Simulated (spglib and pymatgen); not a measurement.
```
CELL_PARAMETERS angstrom
      5.33577     0.00000     0.00000
     -2.66788     4.62091     0.00000
      0.00000     0.00000     8.63730
ATOMIC_POSITIONS crystal
  Lu 0.00000 0.00000 0.00000
  Mn 0.50000 0.00000 0.23266
  Mn 0.50000 0.00000 0.76734
  Mn 0.50000 0.50000 0.23266
  Mn 0.50000 0.50000 0.76734
  Mn 0.00000 0.50000 0.23266
  Mn 0.00000 0.50000 0.76734
  Sn 0.33333 0.66667 0.50000
  Sn 0.66667 0.33333 0.50000
  Sn 0.00000 0.00000 0.33271
  Sn 0.00000 0.00000 0.66729
  Ge 0.33333 0.66667 0.00000
  Ge 0.66667 0.33333 0.00000
```

**Question.** Give the reciprocal lattice vectors (with 2π) and the volume of the Brillouin zone.

**Answer.** rows in 1/Å:
```
1.1776  0.6799  0.0000
0.0000  1.3597  0.0000
0.0000  0.0000  0.7274
```

Zone volume 1.165 Å⁻³.

**Question.** How many irreducible k-points remain of a Γ-centred 12×12×6 mesh, with time reversal?

**Answer.** 76 of 864.

**Question.** Give a standard band path and its points in this reciprocal basis.

**Answer.** This is not unique; one that fits is the path of Hinuma et al. (seekpath, lattice type hP2): Γ–M, M–K, K–Γ, Γ–A, A–L, L–H, H–A, L–M, H–K.

```json
[
 {"point": "Γ", "k1": "0.0000", "k2": "0.0000", "k3": "0.0000"},
 {"point": "M", "k1": "0.5000", "k2": "0.0000", "k3": "0.0000"},
 {"point": "K", "k1": "0.3333", "k2": "0.3333", "k3": "0.0000"},
 {"point": "A", "k1": "0.0000", "k2": "0.0000", "k3": "0.5000"},
 {"point": "L", "k1": "0.5000", "k2": "0.0000", "k3": "0.5000"},
 {"point": "H", "k1": "0.3333", "k2": "0.3333", "k3": "0.5000"}
]
```

The structure is the DFT-relaxed one (GGA, GGA+U or r2SCAN) of Materials Project entry mp-1210833. Analysis: spglib and pymatgen, 0.01 Å.
